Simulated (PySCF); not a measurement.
Gas-phase reaction: GeH4 + GeI4 → 2 GeI2 + 2 H2

Energies from PySCF, thermal terms from the rigid-rotor harmonic-oscillator model, ideal gas at 1 bar. † marks an energy on the PBE0/def2-TZVP geometry and frequencies. All species are closed-shell singlets. I: scalar-relativistic def2 core potential, no spin-orbit coupling. Ge: all electrons, no relativistic terms. The harmonic model lacks anharmonicity and excited electronic states, which grow with temperature; levels with a mode under 35 cm⁻¹ are left out. Soft modes under 120 cm⁻¹ make the harmonic entropy rough for GeI4, GeI2.

ΔH° and ΔS° at 298 K: BLYP/def2-TZVP† -7 kJ, 282 J/K; HF/def2-TZVP† 114 kJ, 282 J/K; M06-2X/def2-TZVP† 93 kJ, 282 J/K.

### Question
With the heat capacities included, give log10 K (1 bar) at 800, 1000, 1600, 1800, 2500 K from BLYP/def2-TZVP†, HF/def2-TZVP†, M06-2X/def2-TZVP†.

### Answer
```csv
T (K),BLYP/def2-TZVP†,HF/def2-TZVP†,M06-2X/def2-TZVP†
800,15.4,7.5,8.9
1000,15.3,9.0,10.1
1600,15.0,11.1,11.8
1800,14.9,11.4,12.1
2500,14.7,12.1,12.6
```
